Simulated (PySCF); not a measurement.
Gas-phase reaction: 2 B3O3H3 + B2H6 = 2 B(OH)3 + 6 BH

Computed with PySCF and rigid-rotor harmonic-oscillator thermochemistry at 1 bar. † marks an energy on the PBE0/def2-TZVP geometry and frequencies; other levels use their own. CCSD(T) freezes the core. All species are closed-shell singlets. B3LYP is the form with VWN-RPA correlation. CCSD(T) isn't extrapolated to the basis-set limit.

```tsv
level	ΔH°(298 K), kJ
B3LYP/def2-TZVP†	…
BLYP/def2-TZVP†	2962
CCSD(T)/def2-TZVPP†	2868
PBE/def2-SVP	…
PBE0/def2-QZVP†	3115
```

### Question
What belongs in the gaps?

### Answer

- B3LYP/def2-TZVP†, ΔH°(298 K), kJ: 3017
- PBE/def2-SVP, ΔH°(298 K), kJ: 3236
